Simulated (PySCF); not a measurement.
Gas-phase reaction: H₂SiNH + HCl → SiH₂ClNH₂

Computed with PySCF and rigid-rotor harmonic-oscillator thermochemistry at 1 bar. † marks an energy on the PBE0/def2-TZVP geometry and frequencies; other levels use their own. MP2 and CCSD(T) freeze the core. All species are closed-shell singlets. H₂SiNH, SiH₂ClNH₂: computed as isolated molecules; such fragments, hydroxides, amides, oligomers or adducts are transient or little studied in the gas. MP2 isn't extrapolated to the basis-set limit; its ΔH°(298 K) is -307.0 kJ in def2-SVP and -314.9 kJ in def2-TZVPP. CCSD(T) isn't extrapolated to the basis-set limit; its ΔH°(298 K) is -296.8 kJ in def2-SVP and -306.8 kJ in def2-TZVPP. The harmonic model lacks anharmonicity and excited electronic states, which grow with temperature; levels with a mode under 35 cm⁻¹ are left out. Internal rotation in SiH₂ClNH₂ is treated as a harmonic vibration of one conformer, which makes the entropy rough. Warning, large T1 diagnostic: H₂SiNH (CCSD(T)/def2-SVP†).

```csv
level,"ΔE electronic, kJ","ΔH°(298 K), kJ","ΔS°(298 K), J/K","ΔG°(2500 K), kJ"
BLYP/def2-TZVP†,-292,-274,-138,59
CCSD(T)/def2-SVP†,-315,-297,-138,37
HF/def2-TZVP†,-356,-338,-138,-5
M06-2X/def2-TZVP†,-349,-331,-138,3
MP2/def2-SVP†,-325,-307,-138,27
PBE/def2-SVP,-321,-304,-139,31
PBE0/def2-SVP†,-346,-328,-138,5
PBE0/def2-TZVP,-342,-324,-138,10
r2SCAN/def2-TZVP†,-338,-320,-138,14
LDA/def2-TZVP†,-350,-332,-138,1
```
ΔH° is lowest at HF/def2-TZVP† and highest at BLYP/def2-TZVP†. No reference value is set beside these.
